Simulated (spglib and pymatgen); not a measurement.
```yaml
crystal:
  lattice:
    - [2.93899, 1.69682, 5.02360]
    - [-2.93899, 1.69682, 5.02360]
    - [0.00000, -3.39365, 5.02360]
  atoms:
    - { symbol: Co, position: [0.63659, 0.63659, 0.63659] }
    - { symbol: Co, position: [0.36341, 0.36341, 0.36341] }
    - { symbol: Co, position: [0.00000, 0.00000, 0.50000] }
    - { symbol: Co, position: [0.50000, 0.00000, 0.00000] }
    - { symbol: Co, position: [0.00000, 0.50000, 0.00000] }
    - { symbol: Sb, position: [0.00000, 0.00000, 0.00000] }
    - { symbol: O, position: [0.76383, 0.76383, 0.23098] }
    - { symbol: O, position: [0.23617, 0.23617, 0.76902] }
    - { symbol: O, position: [0.23098, 0.76383, 0.76383] }
    - { symbol: O, position: [0.76902, 0.23617, 0.23617] }
    - { symbol: O, position: [0.76383, 0.23098, 0.76383] }
    - { symbol: O, position: [0.23617, 0.76902, 0.23617] }
    - { symbol: O, position: [0.76273, 0.76273, 0.76273] }
    - { symbol: O, position: [0.23727, 0.23727, 0.23727] }
```

Q: Compute the reciprocal basis b1, b2, b3 (a_i·b_j = 2π δ_ij).

A: rows in 1/Å:
```
 1.0689   0.6172   0.4169
-1.0689   0.6172   0.4169
 0.0000  -1.2343   0.4169
```

Zone volume 1.650 Å⁻³.

Q: How many irreducible k-points remain of a Γ-centred 6×6×6 mesh, with time reversal?

A: 32 of 216.

Q: Give a standard band path and its points in this reciprocal basis.

A: Several could match; the one computed here: the path of Hinuma et al. (seekpath, lattice type hR1): Γ–T, T–H_2, H_0–L, L–Γ, Γ–S_0, S_2–F, F–Γ.

```json
[
 {"point": "Γ", "k1": "0.0000", "k2": "0.0000", "k3": "0.0000"},
 {"point": "T", "k1": "0.5000", "k2": "0.5000", "k3": "0.5000"},
 {"point": "H_2", "k1": "0.7573", "k2": "0.2427", "k3": "0.5000"},
 {"point": "H_0", "k1": "0.5000", "k2": "-0.2427", "k3": "0.2427"},
 {"point": "L", "k1": "0.5000", "k2": "0.0000", "k3": "0.0000"},
 {"point": "S_0", "k1": "0.3714", "k2": "-0.3714", "k3": "0.0000"},
 {"point": "S_2", "k1": "0.6286", "k2": "0.0000", "k3": "0.3714"},
 {"point": "F", "k1": "0.5000", "k2": "0.0000", "k3": "0.5000"}
]
```

The structure is the DFT-relaxed one (GGA, GGA+U or r2SCAN) of Materials Project entry mp-33332. Worked out with spglib and pymatgen to 0.01 Å.
